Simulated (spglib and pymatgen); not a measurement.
Space group Pnma (No. 62); a = 10.980 Å, b = 9.207 Å, c = 5.723 Å, α = β = γ = 90.00°

| atom | site | symmetry | x | y | z |
|---|---|---|---|---|---|
| Sc | 4c | .m. | 0.4313 | 0.2500 | 0.1512 |
| Sc | 8d | 1 | 0.1465 | 0.0054 | 0.1083 |
| Ga | 8d | 1 | 0.0940 | 0.0506 | 0.6230 |
| Ga | 4c | .m. | 0.2494 | 0.2500 | 0.8385 |
| Ga | 4c | .m. | 0.0050 | 0.7500 | 0.1188 |
| Ga | 4c | .m. | 0.2052 | 0.2500 | 0.3789 |

How many optical modes are there at Γ, of which symmetry, and which show in IR and Raman spectra?

Point group mmm, 32 atoms in the primitive cell, 96 modes. Γ = 14Ag + 10B1g + 14B2g + 10B3g + 10Au + 14B1u + 10B2u + 14B3u. Acoustic: B1u + B2u + B3u. IR active: 13B1u + 9B2u + 13B3u. Raman active: 14Ag + 10B1g + 14B2g + 10B3g. Silent: 10Au. (Labels as in phonopy's character tables, standard setting.)

Structure: Materials Project mp-1200767, relaxed with DFT. (spglib and pymatgen; tolerance 0.01 Å.)
